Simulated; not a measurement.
Input for the program: R-wB97X-V/def2-TZVPPD on PH3 (SMILES P) with ghost functions, monomers drawn apart or pushed together. Files ending in .json are basis or fitting sets from the Basis Set Exchange.

Input for the program:
```yaml
crystal:
  periodic: [false, false, false]
  atoms:
    - {symbol: P, position_ang: [-0.64709614, -0.62449912, 0.24138544]}
    - {symbol: H, position_ang: [0.13737804, 0.54746837, 0.10940676]}
    - {symbol: H, position_ang: [0.47675753, -1.48112632, 0.33871366]}
    - {symbol: H, position_ang: [-0.79517423, -0.80731467, -1.15684505]}
basis:
  gaussian:
    orbitals: def2-TZVPPD.json
    ghost_atoms:
      - {symbol: C, position_ang: [-0.05293376, 0.00930346, 4.95726558]}
      - {symbol: N, position_ang: [1.07140620, 0.20921176, 5.05890416]}
      - {symbol: H, position_ang: [-1.09771241, -0.17764288, 4.85226387]}
hamiltonian:
  xc: {name: wB97X-V}
scf: {lower_state_search: off}
```

The head of its log:

```
WARN dft: RAYON_NUM_THREADS=2 ignored (pool sized by the plan → 2); use --threads N
Functional definition: wB97X-V
these checks for a lower state are left out or cut short: stability, starts, cluster_reference, orbital_swaps, neighbouring_geometries, increment
integrals: 0.10 GiB planned
887 factors; their error is unknown
integrals: 0.13 GiB planned
256 factors; integrals over basis functions are off by at most 3.7e-5 eV
mean field: 0.83 GiB planned
mean field evaluation 1: about -9335.8875 eV, gradient 6.9e0 eV
mean field evaluation 2: about -9336.0897 eV, gradient 3.2e0 eV
```

Question: Predict the final total energy.

Answer: -343.0962 hartree.
